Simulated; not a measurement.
Species: C$_{3}$H$_{8}$O, SMILES `CC(C)O` (C–C–O–H torsion 178°) (charge 0, multiplicity 1).

Give a relaxed geometry from B3LYP-D3(BJ)/def2-TZVP.

This is not unique; one that fits is the end point of this relaxation, one of several conformers (outside a Z-matrix the atoms follow the SMILES, hydrogens last).
Cartesian coordinates (Å) in one orientation:
```xyz
12

C      1.266    -0.366    -0.436
C      0.118     0.386     0.210
C     -1.116    -0.484     0.403
O     -0.166     1.501    -0.644
H      1.574    -1.207     0.188
H      0.963    -0.749    -1.412
H      2.122     0.294    -0.577
H      0.447     0.760     1.190
H     -0.897    -1.331     1.057
H     -1.930     0.085     0.859
H     -1.462    -0.868    -0.559
H     -0.919     1.980    -0.281
```
